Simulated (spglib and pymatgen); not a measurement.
**Y4CdRu: one structure**

```
CELL_PARAMETERS angstrom
      0.00000     6.81175     6.81175
      6.81175     0.00000     6.81175
      6.81175     6.81175     0.00000
ATOMIC_POSITIONS crystal
  Y  0.68903 0.31097 0.31097
  Y  0.68903 0.68903 0.31097
  Y  0.31097 0.68903 0.68903
  Y  0.31097 0.31097 0.68903
  Y  0.31097 0.68903 0.31097
  Y  0.68903 0.31097 0.68903
  Y  0.09688 0.09688 0.70936
  Y  0.09688 0.09688 0.09688
  Y  0.70936 0.09688 0.09688
  Y  0.09688 0.70936 0.09688
  Y  0.93968 0.56032 0.93968
  Y  0.56032 0.93968 0.56032
  Y  0.93968 0.56032 0.56032
  Y  0.56032 0.93968 0.93968
  Y  0.56032 0.56032 0.93968
  Y  0.93968 0.93968 0.56032
  Cd 0.32944 0.32944 0.32944
  Cd 0.01168 0.32944 0.32944
  Cd 0.32944 0.01168 0.32944
  Cd 0.32944 0.32944 0.01168
  Ru 0.88931 0.88931 0.88931
  Ru 0.33207 0.88931 0.88931
  Ru 0.88931 0.33207 0.88931
  Ru 0.88931 0.88931 0.33207
```

Problem. Convert this structure to an XYZ file.

Solution. 
```xyz
24
Lattice="0.0000 6.8117 6.8117 6.8117 0.0000 6.8117 6.8117 6.8117 0.0000" Properties=species:S:1:pos:R:3 pbc="T T T"
Y      4.2365     6.8117     6.8117
Y      6.8117     6.8117     9.3870
Y      9.3870     6.8117     6.8117
Y      6.8117     6.8117     4.2365
Y      6.8117     4.2365     6.8117
Y      6.8117     9.3870     6.8117
Y      5.4919     5.4919     1.3198
Y      1.3198     1.3198     1.3198
Y      1.3198     5.4919     5.4919
Y      5.4919     1.3198     5.4919
Y     10.2176    12.8017    10.2176
Y     10.2176     7.6335    10.2176
Y      7.6335    10.2176    10.2176
Y     12.8017    10.2176    10.2176
Y     10.2176    10.2176     7.6335
Y     10.2176    10.2176    12.8017
Cd     4.4881     4.4881     4.4881
Cd     4.4881     2.3236     2.3236
Cd     2.3236     4.4881     2.3236
Cd     2.3236     2.3236     4.4881
Ru    12.1155    12.1155    12.1155
Ru    12.1155     8.3197     8.3197
Ru     8.3197    12.1155     8.3197
Ru     8.3197     8.3197    12.1155
```

Coordinates from mp-568156 of the Materials Project (computed, not measured). Worked out with spglib and pymatgen to 0.01 Å.
